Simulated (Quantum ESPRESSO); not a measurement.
Band structure of MgGa2 (P4_2/mnm, 6 atoms in the cell).

```
CELL_PARAMETERS angstrom
      5.49842     0.00000     0.00000
      0.00000     5.49842     0.00000
      0.00000     0.00000     5.12268
ATOMIC_POSITIONS crystal
  Mg 0.00000 0.00000 0.00000
  Mg 0.50000 0.50000 0.50000
  Ga 0.33983 0.33983 0.00000
  Ga 0.66017 0.66017 0.00000
  Ga 0.16017 0.83983 0.50000
  Ga 0.83983 0.16017 0.50000
```

Method of the run: PBEsol, PseudoDojo standard norm-conserving (PBESOL) pseudopotentials (plane waves; Quantum ESPRESSO).

Settings: ecutwfc = 85 Ry; occupations = smearing; smearing = gauss; degauss = 0.0073499 Ry; potentials = {Mg: Mg.upf, Ga: Ga.upf}; K_POINTS = automatic 2 2 2 0 0 0; conv_thr = 1e-11 Ry; mixing_beta = 0.7.

The starting cell comes from a database of computed structures (which also holds hypothetical and non-ambient phases and stackings), without a prior relaxation at this level.

Levels in eV from the Fermi level, bands 33 to 40:
```
point     33     34     35     36    37    38    39    40
-----  -----  -----  -----  -----  ----  ----  ----  ----
Γ      -2.20  -2.15  -0.78  -0.03  1.18  1.29  1.29  2.34
X      -1.73  -1.73  -1.08  -1.08  0.55  0.55  1.92  1.92
M      -0.93  -0.93  -0.60  -0.60  0.20  0.20  1.37  1.37
Z      -2.87  -2.87  -0.31  -0.31  0.63  0.63  1.50  1.50
R      -1.44  -1.44  -0.92  -0.92  0.10  0.10  0.60  0.60
A      -3.63  -3.63  -2.35  -2.35  2.35  2.35  4.26  4.26
```

Bands cross the Fermi level along this path, so the cell is metallic at this level.
